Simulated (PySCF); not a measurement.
Gas-phase reaction: 2 HPO2 + 2 O = 2 PO2 + H2O2

Computed with PySCF and rigid-rotor harmonic-oscillator thermochemistry at 1 bar. S°(298 K) at PBE0/def2-TZVP differs from the NASA 1993 table for H2O2 (-8 J/mol/K); whether the harmonic model or the table's entry is off was not settled. † marks an energy on the PBE0/def2-TZVP geometry and frequencies; other levels use their own. MP2 and CCSD(T) freeze the core. 6-31G* has spherical d functions here. Open shells (unrestricted): O (multiplicity 3, electronic degeneracy 9), PO2 (multiplicity 2); the rest are closed-shell singlets. Spin-orbit splitting is ignored; it lowers the true energy and changes the entropy of O. B3LYP is the form with VWN-RPA correlation. No R ln 2 is added for the mirror-image form of H2O2. HPO2: computed as isolated molecules; such fragments, hydroxides, amides, oligomers or adducts are transient or little studied in the gas. MP2 isn't extrapolated to the basis-set limit; its ΔH°(298 K) is -242.3 kJ in def2-SVP and -318.1 kJ in def2-TZVPP. CCSD(T) isn't extrapolated to the basis-set limit; its ΔH°(298 K) is -184.9 kJ in def2-SVP and -251.3 kJ in def2-TZVPP. The harmonic model lacks anharmonicity and excited electronic states, which grow with temperature; levels with a mode under 35 cm⁻¹ are left out. Internal rotation in HPO2, H2O2 is treated as a harmonic vibration of one conformer, which makes the entropy rough.

ΔH° and ΔS° at 298 K: B3LYP/6-31G* -274 kJ, -110 J/K; B3LYP/def2-TZVP† -297 kJ, -111 J/K; BLYP/def2-TZVP† -372 kJ, -111 J/K; CCSD(T)/def2-SVP† -185 kJ, -111 J/K; CCSD(T)/def2-TZVPP† -251 kJ, -111 J/K; MP2/def2-SVP† -242 kJ, -111 J/K.

Question: With the heat capacities included, give log10 K (1 bar) at 500, 600, 800, 1000, 1400 K from B3LYP/6-31G*, B3LYP/def2-TZVP†, BLYP/def2-TZVP†, CCSD(T)/def2-SVP†, CCSD(T)/def2-TZVPP†, MP2/def2-SVP†.

Answer: 
| T (K) | B3LYP/6-31G* | B3LYP/def2-TZVP† | BLYP/def2-TZVP† | CCSD(T)/def2-SVP† | CCSD(T)/def2-TZVPP† | MP2/def2-SVP† |
|---|---|---|---|---|---|---|
| 500 | 22.8 | 25.1 | 33.0 | 13.4 | 20.4 | 19.4 |
| 600 | 17.9 | 19.8 | 26.5 | 10.1 | 15.9 | 15.1 |
| 800 | 11.9 | 13.2 | 18.2 | 6.0 | 10.3 | 9.7 |
| 1000 | 8.2 | 9.3 | 13.2 | 3.4 | 6.9 | 6.4 |
| 1400 | 3.9 | 4.6 | 7.5 | 0.5 | 2.9 | 2.6 |
